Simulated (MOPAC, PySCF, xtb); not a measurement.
Isomers of C5H6: 1 is C1=CCC=C1, 2 is C#CC(=C)C; one conformer of each (the lowest of an xTB search), B3LYP-D3(BJ)/def2-TZVP minima.
Isomer 1 (charge 0, multiplicity 1):
```xyz
11

C     -0.841     0.982     0.171
C     -1.132    -0.330     0.172
C      0.127    -1.113    -0.060
C      1.175    -0.046    -0.192
C      0.596     1.159    -0.056
H     -1.543     1.791     0.313
H     -2.104    -0.778     0.314
H      0.062    -1.737    -0.959
H      0.343    -1.798     0.769
H      2.221    -0.246    -0.369
H      1.095     2.116    -0.104
```
Isomer 2 (charge 0, multiplicity 1):
```xyz
11

C     -1.760     1.675     0.343
C     -0.988     0.775     0.142
C     -0.026    -0.256    -0.080
C     -0.402    -1.472    -0.486
C      1.412     0.118     0.170
H     -2.454     2.461     0.516
H     -1.442    -1.714    -0.658
H      0.330    -2.252    -0.654
H      1.550     0.442     1.203
H      1.708     0.952    -0.470
H      2.072    -0.727    -0.026
```

No zero-point or thermal terms.

Rows in 6-311+G** carry no dispersion term and start afresh at each structure. The state that AM1 reach isn't checked.

Programs: MOPAC for AM1 (differences of heats of formation); PySCF for 6-311+G** rows; xtb for the GFN methods. Each number belongs to the level named beside it.

Problem. One of these levels gives 1.037 eV for the electronic energy of isomer 2 less that of isomer 1. Which one is it?
A. GFN1-xTB
B. AM1
C. B3LYP/6-311+G**

Solution. B, AM1. The others give 1.328 (GFN1-xTB), 1.194 (B3LYP/6-311+G**)
